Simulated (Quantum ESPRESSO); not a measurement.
# LiMgBr3 (cubic perovskite type): gap and tunnelling decay against the lattice constant, part 2 of 4

Wanted: energy, gap and decay constants of LiMgBr3 (cubic perovskite type) over a range of lattice constants.

Quantum ESPRESSO 7.5; plane-wave DFT, PBE, GBRV ultrasoft pseudopotentials.

So far: The structure; SCF with pw.x, a = 4.821 Å.

The structure was built from a prototype and need not be the compound's stable phase.

## (3) Complex band structure, a = 4.821 Å

Level of this step: complex band structure by pwcond; plane-wave DFT, PBE, GBRV ultrasoft pseudopotentials (Quantum ESPRESSO).

ikind = 0 solves one period of the crystal for all kz, real and complex, at each energy and k across. ewind and epsproj trim the two-dimensional plane-wave basis; nz1 sets the subslabs.

File a0.cbs.in:

```
&inputcond
  outdir = './out'
  prefixl = 'a0.scf'
  band_file = 'a0.cbs'
  ikind = 0
  ewind = 4.0
  epsproj = 1e-05
  nz1 = 7
  energy0 = 5.98
  denergy = -0.23
/
3
  0.00000000 0.00000000 1.00000000
  0.50000000 0.00000000 1.00000000
  0.50000000 0.50000000 1.00000000
31
```

The run is started by

```
OMP_NUM_THREADS=1 mpirun -n 4 pwcond.x -in a0.cbs.in > a0.cbs.out
```

The log of the run:

```text
[banner, memory and clock lines left out]
Program PWCOND v.7.5 starts

          URL

     ./out/a0.scf.save/

     IMPORTANT: XC functional enforced from input :
     Exchange-correlation= PBE
                           (   1   4   3   4   0   0   0)
     Any further DFT definition will be discarded
     Please, verify this is what you really want

     Reading collected, re-writing distributed wavefunctions

===== INPUT FILE containing the left lead =====

     GEOMETRY:

     lattice parameter (alat)  =       9.1104  a.u.
     the volume                =     756.1501 (a.u.)^3
     the cross section         =      82.9988 (a.u.)^2
     l of the unit cell        =       1.0000 (alat)
     number of atoms/cell      =            5
     number of atomic types    =            3

     crystal axes: (cart. coord. in units of alat)
               a(1) = (  1.0000  0.0000  0.0000 )
               a(2) = (  0.0000  1.0000  0.0000 )
               a(3) = (  0.0000  0.0000  1.0000 )

   Cartesian axes

     site n.     atom                  positions (alat units)
          1        Li     tau(  1)=(  0.0000  0.0000  1.0000  )
          2        Br     tau(  2)=(  0.5000  0.5000  1.0000  )
          3        Mg     tau(  3)=(  0.5000  0.5000  0.5000  )
          4        Br     tau(  4)=(  0.5000  0.0000  0.5000  )
          5        Br     tau(  5)=(  0.0000  0.5000  0.5000  )

     nr1s                      =           40
     nr2s                      =           40
     nr3s                      =           40
     nr1sx                     =           40
     nr2sx                     =           40
     nr3sx                     =           40
     nr1                       =           45
     nr2                       =           45
     nr3                       =           45
     nr1x                      =           45
     nr2x                      =           45
     nr3x                      =           45

 _______________________________
  Radii of nonlocal spheres:

     type       ibeta     ang. mom.          radius (alat units)
       Li         1         0                    0.2213
       Li         2         0                    0.2213
       Li         3         0                    0.2213
       Li         4         1                    0.2213
       Li         5         1                    0.2213
       Br         1         0                    0.2208
       Br         2         0                    0.2208
       Br         3         1                    0.2208
       Br         4         1                    0.2208
       Br         5         2                    0.2208
       Br         6         2                    0.2208
       Mg         1         0                    0.1662
       Mg         2         0                    0.1662
       Mg         3         0                    0.1662
       Mg         4         1                    0.1662
       Mg         5         1                    0.1662
       Mg         6         2                    0.1662
       Mg         7         2                    0.1662
----- General information -----

----- Complex band structure calculation -----

     nrx                       =           40
     nry                       =           40
     nz1                       =            7

     energy0               =         6.0E+00
     denergy               =        -2.3E-01
     nenergy               =         31
     ecut2d                =         4.0E+01
     ewind                 =         4.0E+00
     epsproj               =         1.0E-05

     number of k_|| points=    3
                       cryst. coord.
        k(    1) = (   0.0000000   0.0000000), wk =   0.3333333
        k(    2) = (   0.5000000   0.0000000), wk =   0.3333333
        k(    3) = (   0.5000000   0.5000000), wk =   0.3333333
----- Information about left lead -----

     nocros                   =           27
     noins                    =           55
     norb                     =          109
     norbf                    =          109
     nrz                      =           40

      iorb      type   ibeta   ang. mom.   m       position (alat)
        1        1       1        0        1   taunew(   1)=(  0.0000  0.0000  0.0000)
        2        1       2        0        1   taunew(   2)=(  0.0000  0.0000  0.0000)
        3        1       3        0        1   taunew(   3)=(  0.0000  0.0000  0.0000)
        4        1       4        1        1   taunew(   4)=(  0.0000  0.0000  0.0000)
        5        1       4        1        2   taunew(   5)=(  0.0000  0.0000  0.0000)
        6        1       4        1        3   taunew(   6)=(  0.0000  0.0000  0.0000)
        7        1       5        1        1   taunew(   7)=(  0.0000  0.0000  0.0000)
        8        1       5        1        2   taunew(   8)=(  0.0000  0.0000  0.0000)
        9        1       5        1        3   taunew(   9)=(  0.0000  0.0000  0.0000)
       10        2       1        0        1   taunew(  10)=(  0.5000  0.5000  0.0000)
       11        2       2        0        1   taunew(  11)=(  0.5000  0.5000  0.0000)
       12        2       3        1        1   taunew(  12)=(  0.5000  0.5000  0.0000)
       13        2       3        1        2   taunew(  13)=(  0.5000  0.5000  0.0000)
       14        2       3        1        3   taunew(  14)=(  0.5000  0.5000  0.0000)
       15        2       4        1        1   taunew(  15)=(  0.5000  0.5000  0.0000)
       16        2       4        1        2   taunew(  16)=(  0.5000  0.5000  0.0000)
       17        2       4        1        3   taunew(  17)=(  0.5000  0.5000  0.0000)
       18        2       5        2        1   taunew(  18)=(  0.5000  0.5000  0.0000)
       19        2       5        2        2   taunew(  19)=(  0.5000  0.5000  0.0000)
       20        2       5        2        3   taunew(  20)=(  0.5000  0.5000  0.0000)
       21        2       5        2        4   taunew(  21)=(  0.5000  0.5000  0.0000)
       22        2       5        2        5   taunew(  22)=(  0.5000  0.5000  0.0000)
       23        2       6        2        1   taunew(  23)=(  0.5000  0.5000  0.0000)
       24        2       6        2        2   taunew(  24)=(  0.5000  0.5000  0.0000)
       25        2       6        2        3   taunew(  25)=(  0.5000  0.5000  0.0000)
       26        2       6        2        4   taunew(  26)=(  0.5000  0.5000  0.0000)
       27        2       6        2        5   taunew(  27)=(  0.5000  0.5000  0.0000)
       28        3       1        0        1   taunew(  28)=(  0.5000  0.5000  0.5000)
       29        3       2        0        1   taunew(  29)=(  0.5000  0.5000  0.5000)
[...]
37        3       6        2        1   taunew(  37)=(  0.5000  0.5000  0.5000)
       38        3       6        2        2   taunew(  38)=(  0.5000  0.5000  0.5000)
       39        3       6        2        3   taunew(  39)=(  0.5000  0.5000  0.5000)
       40        3       6        2        4   taunew(  40)=(  0.5000  0.5000  0.5000)
       41        3       6        2        5   taunew(  41)=(  0.5000  0.5000  0.5000)
       42        3       7        2        1   taunew(  42)=(  0.5000  0.5000  0.5000)
       43        3       7        2        2   taunew(  43)=(  0.5000  0.5000  0.5000)
       44        3       7        2        3   taunew(  44)=(  0.5000  0.5000  0.5000)
       45        3       7        2        4   taunew(  45)=(  0.5000  0.5000  0.5000)
       46        3       7        2        5   taunew(  46)=(  0.5000  0.5000  0.5000)
       47        2       1        0        1   taunew(  47)=(  0.5000  0.0000  0.5000)
       48        2       2        0        1   taunew(  48)=(  0.5000  0.0000  0.5000)
       49        2       3        1        1   taunew(  49)=(  0.5000  0.0000  0.5000)
       50        2       3        1        2   taunew(  50)=(  0.5000  0.0000  0.5000)
       51        2       3        1        3   taunew(  51)=(  0.5000  0.0000  0.5000)
       52        2       4        1        1   taunew(  52)=(  0.5000  0.0000  0.5000)
       53        2       4        1        2   taunew(  53)=(  0.5000  0.0000  0.5000)
       54        2       4        1        3   taunew(  54)=(  0.5000  0.0000  0.5000)
       55        2       5        2        1   taunew(  55)=(  0.5000  0.0000  0.5000)
       56        2       5        2        2   taunew(  56)=(  0.5000  0.0000  0.5000)
       57        2       5        2        3   taunew(  57)=(  0.5000  0.0000  0.5000)
       58        2       5        2        4   taunew(  58)=(  0.5000  0.0000  0.5000)
       59        2       5        2        5   taunew(  59)=(  0.5000  0.0000  0.5000)
       60        2       6        2        1   taunew(  60)=(  0.5000  0.0000  0.5000)
       61        2       6        2        2   taunew(  61)=(  0.5000  0.0000  0.5000)
       62        2       6        2        3   taunew(  62)=(  0.5000  0.0000  0.5000)
       63        2       6        2        4   taunew(  63)=(  0.5000  0.0000  0.5000)
       64        2       6        2        5   taunew(  64)=(  0.5000  0.0000  0.5000)
       65        2       1        0        1   taunew(  65)=(  0.0000  0.5000  0.5000)
       66        2       2        0        1   taunew(  66)=(  0.0000  0.5000  0.5000)
       67        2       3        1        1   taunew(  67)=(  0.0000  0.5000  0.5000)
       68        2       3        1        2   taunew(  68)=(  0.0000  0.5000  0.5000)
       69        2       3        1        3   taunew(  69)=(  0.0000  0.5000  0.5000)
       70        2       4        1        1   taunew(  70)=(  0.0000  0.5000  0.5000)
       71        2       4        1        2   taunew(  71)=(  0.0000  0.5000  0.5000)
       72        2       4        1        3   taunew(  72)=(  0.0000  0.5000  0.5000)
       73        2       5        2        1   taunew(  73)=(  0.0000  0.5000  0.5000)
       74        2       5        2        2   taunew(  74)=(  0.0000  0.5000  0.5000)
       75        2       5        2        3   taunew(  75)=(  0.0000  0.5000  0.5000)
       76        2       5        2        4   taunew(  76)=(  0.0000  0.5000  0.5000)
       77        2       5        2        5   taunew(  77)=(  0.0000  0.5000  0.5000)
       78        2       6        2        1   taunew(  78)=(  0.0000  0.5000  0.5000)
       79        2       6        2        2   taunew(  79)=(  0.0000  0.5000  0.5000)
       80        2       6        2        3   taunew(  80)=(  0.0000  0.5000  0.5000)
       81        2       6        2        4   taunew(  81)=(  0.0000  0.5000  0.5000)
       82        2       6        2        5   taunew(  82)=(  0.0000  0.5000  0.5000)
       83        1       1        0        1   taunew(  83)=(  0.0000  0.0000  1.0000)
       84        1       2        0        1   taunew(  84)=(  0.0000  0.0000  1.0000)
       85        1       3        0        1   taunew(  85)=(  0.0000  0.0000  1.0000)
       86        1       4        1        1   taunew(  86)=(  0.0000  0.0000  1.0000)
       87        1       4        1        2   taunew(  87)=(  0.0000  0.0000  1.0000)
       88        1       4        1        3   taunew(  88)=(  0.0000  0.0000  1.0000)
       89        1       5        1        1   taunew(  89)=(  0.0000  0.0000  1.0000)
       90        1       5        1        2   taunew(  90)=(  0.0000  0.0000  1.0000)
       91        1       5        1        3   taunew(  91)=(  0.0000  0.0000  1.0000)
       92        2       1        0        1   taunew(  92)=(  0.5000  0.5000  1.0000)
       93        2       2        0        1   taunew(  93)=(  0.5000  0.5000  1.0000)
       94        2       3        1        1   taunew(  94)=(  0.5000  0.5000  1.0000)
       95        2       3        1        2   taunew(  95)=(  0.5000  0.5000  1.0000)
       96        2       3        1        3   taunew(  96)=(  0.5000  0.5000  1.0000)
       97        2       4        1        1   taunew(  97)=(  0.5000  0.5000  1.0000)
       98        2       4        1        2   taunew(  98)=(  0.5000  0.5000  1.0000)
       99        2       4        1        3   taunew(  99)=(  0.5000  0.5000  1.0000)
      100        2       5        2        1   taunew( 100)=(  0.5000  0.5000  1.0000)
      101        2       5        2        2   taunew( 101)=(  0.5000  0.5000  1.0000)
      102        2       5        2        3   taunew( 102)=(  0.5000  0.5000  1.0000)
      103        2       5        2        4   taunew( 103)=(  0.5000  0.5000  1.0000)
      104        2       5        2        5   taunew( 104)=(  0.5000  0.5000  1.0000)
      105        2       6        2        1   taunew( 105)=(  0.5000  0.5000  1.0000)
      106        2       6        2        2   taunew( 106)=(  0.5000  0.5000  1.0000)
      107        2       6        2        3   taunew( 107)=(  0.5000  0.5000  1.0000)
      108        2       6        2        4   taunew( 108)=(  0.5000  0.5000  1.0000)
      109        2       6        2        5   taunew( 109)=(  0.5000  0.5000  1.0000)
 ngper, shell number =          261          38
 ngper, n2d =          261         193
---  E-Ef =    5.9800000  k =    0.0000000   0.0000000
---  ie =          1  ik =          1
 Nchannels of the left tip =            0
 Right moving states:
   k1(2pi/a)   k2(2pi/a)   E-Ef (eV)
 Left moving states:
   k1(2pi/a)   k2(2pi/a)   E-Ef (eV)

---  E-Ef =    5.7500000  k =    0.0000000   0.0000000
---  ie =          2  ik =          1
 Nchannels of the left tip =            0
 Right moving states:
   k1(2pi/a)   k2(2pi/a)   E-Ef (eV)
 Left moving states:
   k1(2pi/a)   k2(2pi/a)   E-Ef (eV)
[... further energies and points left out ...]
---  E-Ef =   -0.6900000  k =    0.5000000   0.5000000
---  ie =         30  ik =          3
 Nchannels of the left tip =            2
 Right moving states:
   k1(2pi/a)   k2(2pi/a)   E-Ef (eV)
   0.2542551  -0.0000000  -0.6900000
   0.2542551  -0.0000000  -0.6900000
 Left moving states:
   k1(2pi/a)   k2(2pi/a)   E-Ef (eV)
  -0.2542551  -0.0000000  -0.6900000
  -0.2542551  -0.0000000  -0.6900000

---  E-Ef =   -0.9200000  k =    0.5000000   0.5000000
---  ie =         31  ik =          3
 Nchannels of the left tip =            2
 Right moving states:
   k1(2pi/a)   k2(2pi/a)   E-Ef (eV)
   0.2105183  -0.0000000  -0.9200000
   0.2105183  -0.0000000  -0.9200000
 Left moving states:
   k1(2pi/a)   k2(2pi/a)   E-Ef (eV)
  -0.2105183  -0.0000000  -0.9200000
  -0.2105183  -0.0000000  -0.9200000

Note: The following floating-point exceptions are signalling: IEEE_UNDERFLOW_FLAG IEEE_DENORMAL
Note: The following floating-point exceptions are signalling: IEEE_UNDERFLOW_FLAG IEEE_DENORMAL
Note: The following floating-point exceptions are signalling: IEEE_UNDERFLOW_FLAG IEEE_DENORMAL
Note: The following floating-point exceptions are signalling: IEEE_UNDERFLOW_FLAG IEEE_DENORMAL
```

Wall time 1.7 min (4 MPI ranks of AMD EPYC 9R45, shared host); peak memory 0.41 GiB; 7 min of CPU time.

Numbers from this step:

* peak of the smallest κ at the zone centre: 0.293 Å⁻¹
* energy of the peak at the zone centre: 1.38 eV
* peak of the smallest κ at (1/2, 0): 0.409 Å⁻¹
* peak of the smallest κ at (1/2, 1/2): 0.411 Å⁻¹

K across = (0, 0) in the cell's reciprocal vectors; values within 0.0025 1/Å of each other count once, columns are sorted by size at each energy, a dash where no further value was kept. The Im kz of the slowest decaying states by energy, zero at the highest filled level of the SCF mesh:

```csv
energy (eV),decay 1 (Å⁻¹),decay 2 (Å⁻¹),decay 3 (Å⁻¹)
-0.92,0.258,0.327,0.621
-0.69,0.088,0.155,0.384
-0.46,0.158,0.25,0.423
-0.23,0.199,0.301,0.452
0.00,0.228,0.336,0.473
0.23,0.249,0.362,0.489
0.46,0.266,0.383,0.501
0.69,0.278,0.399,0.489
0.92,0.286,0.412,0.463
1.15,0.291,0.422,0.436
1.38,0.293,0.406,0.43
1.61,0.291,0.373,0.435
1.84,0.282,0.338,0.439
2.07,0.257,0.31,0.441
2.30,0.203,0.294,0.441
2.53,0.107,0.281,0.439
2.76,0.267,0.437,0.502
2.99,0.251,0.432,0.495
3.22,0.231,0.427,0.486
3.45,0.205,0.42,0.476
3.68,0.173,0.412,0.465
3.91,0.126,0.402,0.452
4.14,0.023,0.391,0.438
4.37,0.378,0.423,0.656
4.60,0.059,0.363,0.407
4.83,0.082,0.346,0.388
5.06,0.072,0.327,0.368
5.29,0.305,0.346,0.546
5.52,0.279,0.321,0.51
5.75,0.032,0.248,0.292
5.98,0.041,0.209,0.26
```

K across = (1/2, 0) in the cell's reciprocal vectors; values within 0.0025 1/Å of each other count once, columns are sorted by size at each energy, a dash where no further value was kept. The Im kz of the slowest decaying states by energy, zero at the highest filled level of the SCF mesh:

| energy (eV) | decay 1 (Å⁻¹) | decay 2 (Å⁻¹) | decay 3 (Å⁻¹) |
| --- | --- | --- | --- |
| -0.92 | 0.049 | 0.058 | 0.407 |
| -0.69 | 0.192 | 0.213 | 0.442 |
| -0.23 | 0.305 | 0.32 | 0.497 |
| 0.00 | 0.061 | 0.339 | 0.349 |
| 0.46 | 0.259 | 0.385 | 0.389 |
| 0.69 | 0.309 | 0.396 | 0.406 |
| 1.15 | 0.384 | 0.407 | 0.432 |
| 1.38 | 0.409 | 0.413 | 0.441 |
| 1.61 | 0.408 | 0.439 | 0.448 |
| 2.07 | 0.398 | 0.456 | 0.482 |
| 2.30 | 0.389 | 0.457 | 0.5 |
| 2.76 | 0.365 | 0.455 | 0.53 |
| 2.99 | 0.348 | 0.453 | 0.543 |
| 3.45 | 0.304 | 0.443 | 0.532 |
| 3.68 | 0.274 | 0.436 | 0.504 |
| 3.91 | 0.236 | 0.428 | 0.474 |
| 4.37 | 0.109 | 0.401 | 0.407 |
| 4.60 | 0.356 | 0.395 | 0.47 |
| 5.06 | 0.234 | 0.289 | 0.365 |
| 5.29 | 0.126 | 0.271 | 0.347 |
| 5.75 | 0.294 | 0.304 | 0.367 |
| 5.98 | 0.278 | 0.294 | 0.321 |

K across = (1/2, 1/2) in the cell's reciprocal vectors; values within 0.0025 1/Å of each other count once, columns are sorted by size at each energy, a dash where no further value was kept. The Im kz of the slowest decaying states by energy, zero at the highest filled level of the SCF mesh:

```csv
energy (eV),decay 1 (Å⁻¹),decay 2 (Å⁻¹),decay 3 (Å⁻¹)
-0.92,0.226,0.712,0.857
-0.69,0.262,0.701,0.912
-0.46,0.292,0.687,0.921
-0.23,0.316,0.673,0.757
0.00,0.012,0.038,0.336
0.23,0.172,0.352,0.638
0.46,0.238,0.367,0.618
0.69,0.286,0.378,0.597
0.92,0.324,0.388,0.573
1.15,0.355,0.396,0.547
1.38,0.381,0.402,0.519
1.61,0.403,0.407,0.487
1.84,0.41,0.421,0.453
2.07,0.411,0.414,0.436
2.30,0.37,0.412,0.448
2.76,0.255,0.408,0.465
2.99,0.166,0.404,0.47
3.22,0.399,0.472,0.786
3.45,0.392,0.471,0.754
3.68,0.384,0.468,0.723
3.91,0.374,0.462,0.69
4.14,0.363,0.454,0.657
4.37,0.35,0.443,0.623
4.60,0.335,0.428,0.588
4.83,0.317,0.411,0.552
5.06,0.297,0.389,0.513
5.29,0.274,0.362,0.472
5.52,0.246,0.329,0.427
5.75,0.213,0.289,0.378
5.98,0.171,0.234,0.319
```

## (4) Self-consistent run, a = 4.975 Å

File a1.scf.in:

```
&control
  prefix = 'a1.scf'
  outdir = './out'
  pseudo_dir = './pseudo'
  calculation = 'scf'
  tprnfor = .true.
/
&system
  ibrav = 0
  nat = 5
  ntyp = 3
  ecutwfc = 40
  ecutrho = 200
  occupations = 'fixed'
  nbnd = 21
/
&electrons
  conv_thr = 1e-09
  mixing_beta = 0.6
  electron_maxstep = 120
/
ATOMIC_SPECIES
  Li  6.9400  li_pbe_v1.4.uspp.F.UPF
  Br  79.9040  br_pbe_v1.4.uspp.F.UPF
  Mg  24.3050  mg_pbe_v1.4.uspp.F.UPF
CELL_PARAMETERS angstrom
  4.97500000000000 0.00000000000000 0.00000000000000
  0.00000000000000 4.97500000000000 0.00000000000000
  0.00000000000000 0.00000000000000 4.97500000000000
ATOMIC_POSITIONS crystal
  Li  0.000000000000 0.000000000000 0.000000000000
  Br  0.500000000000 0.500000000000 0.000000000000
  Mg  0.500000000000 0.500000000000 0.500000000000
  Br  0.500000000000 0.000000000000 0.500000000000
  Br  0.000000000000 0.500000000000 0.500000000000
K_POINTS automatic
  6 6 6 0 0 0
```

The run is started by

```
OMP_NUM_THREADS=1 mpirun -n 4 pw.x -nk 4 -in a1.scf.in > a1.scf.out
```

The log of the run:

```text
[banner, memory and clock lines left out]
Program PWSCF v.7.5 starts
[...]
Message from routine setup:
[...]
number of electrons       =        34.00
     number of Kohn-Sham states=           21
     kinetic-energy cutoff     =      40.0000  Ry
     charge density cutoff     =     200.0000  Ry
[...]
number of k points=    20
[...]
Dense  grid:    39607 G-vectors     FFT dimensions: (  45,  45,  45)
[...]
Starting wfcs are   22 randomized atomic wfcs
[...]
estimated scf accuracy    <       0.16638919 Ry
[...]
estimated scf accuracy    <       0.00663456 Ry
[...]
estimated scf accuracy    <       0.00074814 Ry
[...]
estimated scf accuracy    <       0.00001411 Ry
[...]
estimated scf accuracy    <       0.00000076 Ry
[...]
estimated scf accuracy    <          8.0E-09 Ry
[...]
estimated scf accuracy    <          1.2E-09 Ry
[...]
highest occupied, lowest unoccupied level (ev):     3.2967    6.1052
!    total energy              =    -280.75631670 Ry
     estimated scf accuracy    <          4.4E-10 Ry
[...]
one-electron contribution =    -151.17249570 Ry
     hartree contribution      =      82.19180604 Ry
     xc contribution           =     -99.08854464 Ry
     ewald contribution        =    -112.68708239 Ry
     convergence has been achieved in   8 iterations
[...]
Total force =     0.000000     Total SCF correction =     0.000000
[...]
```

It took 4.1 s on 4 MPI ranks; peak memory 0.46 GiB.

Read from the output:

```
free energy                          : -3819.8843 eV
valence top, on the run's zero       : 3.297 eV
conduction bottom, on the run's zero : 6.105 eV
gap by band count                    : 2.808 eV
```

[end of part 2 of 4]

[Logs are printed without paths, hosts, clocks, repeated set-up lines and the standing remarks that a program may print on its own settings, such as how far it seeks lower states.]

[Hosts, paths, dates, database ids (printed as entryN), source tags and the programs' standing remarks are cut or masked in the printed files.]

[Maps of the electrostatic potential energy from the unnamed code leave out the sawtooth potential of an applied field or a dipole correction, so their vacuum need not be flat; planar profiles and work functions include it.]
